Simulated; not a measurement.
This concerns the formation energy of MgO (wurtzite, P6₃mc) from the elements. Reaction: Mg (hcp) + 1/2 O2 (gas) → MgO (wurtzite). The sign is products less reactants. The value is per atom of the solid.

MgO (wurtzite, P6₃mc), 4 atoms in the cell, strained: lattice held at the given values; this is a cell whose start was taken from, or built on, an entry of a structure database, and that this text hasn't matched to a measured one, k-point mesh 10×10×6 on the run's own vectors.
```
MgO
1.0
    3.30779     0.00000     0.00000
   -1.65389     2.86463     0.00000
    0.00000     0.00000     4.98288
Mg O
2 2
Cartesian
  0.00000   1.90975   0.01076
  1.65389   0.95488   2.50220
  0.00000   1.90975   2.00531
  1.65389   0.95488   4.49675
```

Mg (hcp, P6₃/mmc), 2 atoms in the cell, k-point mesh 24×24×12 on the run's own vectors. Conventional cell: a = b = 3.1950 Å, c = 5.1963 Å, α = β = 90.00°, γ = 120.00°.

An isolated O2 molecule (triplet) in a box of 11 × 11 × 13 Å.

All numbers come from an electronic-structure code, plane waves with PAW, its PAW set soft_1, cutoff 420 eV, 500 eV for r2SCAN. The structures are at rest with PBE, within the held lattices; other levels are single points on them. HSE06 runs on coarser k-point meshes, mended by the PBE difference between the two meshes. Some cells are metallic or hold partly filled levels, where a hybrid on a coarse mesh is less sure. Neutral cells; Fermi-Dirac smearing of at most 0.10 eV in the solids, energies taken to zero width. The lattices are those relaxed with PBE or held as stated, so at other levels the solids can be strained, which adds to the spread. A dispersion term (D3(BJ), or D4 for r2SCAN) was computed beside these levels and is taken off wherever the name lacks it. Space groups of crystals are read within 0.01 Å. Nuclei at rest; no vibrational terms.

Task: Estimate the value that r2SCAN returns for this input.

Result: -2.85 eV/atom, for Mg (hcp) + 1/2 O2 (gas) → MgO (wurtzite).

Task: List the value at the remaining levels and say how far they part.

Result: 
```json
[
 {"Method": "HSE06", "value (eV/atom)": "-2.71", "less r2SCAN": "0.14"}
]
```

The levels shown span 0.14 eV/atom, from r2SCAN (-2.85) to HSE06 (-2.71).
